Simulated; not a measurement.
Method: the program with frozen-core CCSD(T)/cc-pVTZ // B3LYP-D3(BJ)/def2-TZVP.

Input for the program:
```yaml
crystal:
  periodic: [false, false, false]
  atoms:
    - { symbol: O, position_ang: [-2.721315, -0.54096, -0.08657] }
    - { symbol: Si, position_ang: [-1.505602, 0.575334, -0.226676] }
    - { symbol: Si, position_ang: [0.480874, -0.543996, -0.73464] }
    - { symbol: O, position_ang: [1.312596, -1.203494, 0.607408] }
    - { symbol: Si, position_ang: [2.419769, 0.002751, 0.16949] }
    - { symbol: H, position_ang: [-3.604412, -0.240533, 0.144186] }
    - { symbol: H, position_ang: [-1.79708, 1.556345, -1.306413] }
    - { symbol: H, position_ang: [-1.311452, 1.339173, 1.032656] }
    - { symbol: H, position_ang: [0.391087, -1.481416, -1.880795] }
    - { symbol: H, position_ang: [2.606684, 1.05271, 1.194774] }
    - { symbol: H, position_ang: [3.728852, -0.515916, -0.28318] }
basis:
  gaussian: { orbitals: cc-pVTZ }
correlation:
  method: ccsd_t
```

Output:

```
Functional definition: HF
1429 factors; integrals over basis functions are off by at most 1.1e-3 eV
mean field evaluation 1: about -27754.0800 eV, gradient 5.3e1 eV
mean field evaluation 2: about -27754.4935 eV, gradient 5.3e1 eV
mean field evaluation 4: about -27760.3497 eV, gradient 4.6e0 eV
mean field evaluation 8: about -27760.4513 eV, gradient 5.1e-1 eV
mean field evaluation 16: about -27754.0810 eV, gradient 5.3e1 eV
mean field -27760.45231083 eV, -1020.1778057125 hartree, gradient 5.1e-6 eV, S^2 0.000000; 0 other end points of the search recorded, 0 dependent functions left out
17 core orbitals not correlated
reference -27760.45231083 eV, -1020.1778057125 hartree; 15, 15 occupied and 214, 214 virtual orbitals, 1429 factors
second order -22.70466597 eV of doubles, -0.00000000 eV of singles
cycle   1  -23.16156085 eV  change   -4.6e-1 eV  update   1.2e-1
cycle   2  -23.81803720 eV  change   -6.6e-1 eV  update   3.9e-2
cycle   3  -23.98645705 eV  change   -1.7e-1 eV  update   2.1e-2
cycle   4  -23.96763945 eV  change    1.9e-2 eV  update   5.1e-3
cycle   5  -23.96541648 eV  change    2.2e-3 eV  update   2.7e-3
cycle   6  -23.96682569 eV  change   -1.4e-3 eV  update   9.4e-4
cycle   7  -23.96623278 eV  change    5.9e-4 eV  update   4.7e-4
cycle   8  -23.96616567 eV  change    6.7e-5 eV  update   1.7e-4
cycle   9  -23.96630220 eV  change   -1.4e-4 eV  update   6.7e-5
cycle  10  -23.96629958 eV  change    2.6e-6 eV  update   2.5e-5
perturbative correction -0.94159015 eV, -0.0346027998 hartree
Total energy: -27785.36020056 eV, -1021.0931537771 hartree
```

Cost: roughly 2.3 core-minutes.
